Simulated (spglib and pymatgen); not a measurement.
Lu2C in R-3m

Space group R-3m, hexagonal axes (No. 166); a = b = 3.495 Å, c = 17.513 Å, α = β = 90.00°, γ = 120.00°

| atom | site | symmetry | x | y | z |
|---|---|---|---|---|---|
| Lu | 6c | 3m | 0.0000 | 0.0000 | 0.2408 |
| C | 3b | -3m | 0.0000 | 0.0000 | 0.5000 |

The cell is strained by +3 % along [100]; perpendicular directions and fractional coordinates are kept.

Problem. Which space group has the crystal after this change?

Solution. Monoclinic, point group 2/m (order 4, from 12), Pearson symbol mS6. Sites in one of the equivalent settings:

Space group C2/m (No. 12); a = 6.053 Å, b = 3.599 Å, c = 6.176 Å, α = γ = 90.00°, β = 109.07°

| atom | site | symmetry | x | y | z |
|---|---|---|---|---|---|
| Lu | 4i | m | 0.2408 | 0.0000 | 0.7225 |
| C | 2d | 2/m | 0.0000 | 0.5000 | 0.5000 |

The structure is the DFT-relaxed one (GGA, GGA+U or r2SCAN) of Materials Project entry mp-1222310. Analysis: spglib and pymatgen, 0.01 Å.
